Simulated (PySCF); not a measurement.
Gas-phase reaction: ethylsilane + C₃H₄ (allene) + 3 H₂CSiH₂ → 4 (CH₃)₂Si

Energies from PySCF (xtb for GFN2), thermal terms from the rigid-rotor harmonic-oscillator model, ideal gas at 1 bar. † marks an energy on the PBE0/def2-TZVP geometry and frequencies; other levels use their own. All species are closed-shell singlets. H₂CSiH₂, (CH₃)₂Si: computed as isolated molecules; such fragments, hydroxides, amides, oligomers or adducts are transient or little studied in the gas.

PBE/def2-TZVP† gives ΔH°(298 K) = -135 kJ.

Problem. What do PBE0/def2-SVP†, GFN2-xTB, LDA/def2-TZVP† give?

Solution. PBE0/def2-SVP†: -170 kJ; GFN2-xTB: 35 kJ; LDA/def2-TZVP†: -169 kJ. For scale, ΔH°(298 K) is -135 kJ at this level, -186 kJ at ωB97M-V/def2-TZVP†, and runs from -203 to 35 kJ over the 20 levels computed.
